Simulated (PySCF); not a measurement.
Gas-phase reaction: 2 SnF3 + 2 SnH2F2 + F2 → 4 SnHF3

Method: PySCF energies plus ideal-gas RRHO corrections (1 bar). † marks an energy on the PBE0/def2-TZVP geometry and frequencies; other levels use their own. Open shells (unrestricted): SnF3 (multiplicity 2); the rest are closed-shell singlets. Sn: scalar-relativistic def2 core potential, no spin-orbit coupling. SnF3, SnH2F2, SnHF3: computed as isolated molecules; such fragments, hydroxides, amides, oligomers or adducts are transient or little studied in the gas. The harmonic model lacks anharmonicity and excited electronic states, which grow with temperature; levels with a mode under 35 cm⁻¹ are left out.

```
level               ΔE electronic, kJ  ΔH°(298 K), kJ  ΔS°(298 K), J/K  ΔG°(1600 K), kJ
------------------  -----------------  --------------  ---------------  ---------------
HF/def2-TZVP†                    -801            -797             -168             -543
PBE/def2-TZVP†                   -721            -717             -168             -463
PBE0/def2-SVP†                   -729            -724             -168             -470
PBE0/def2-TZVP                   -767            -762             -168             -509
r2SCAN/def2-TZVP†                -767            -762             -168             -508
ωB97M-V/def2-TZVP†               -790            -785             -168             -532
```
ΔH° is lowest at HF/def2-TZVP† and highest at PBE/def2-TZVP†. No reference value is set beside these.
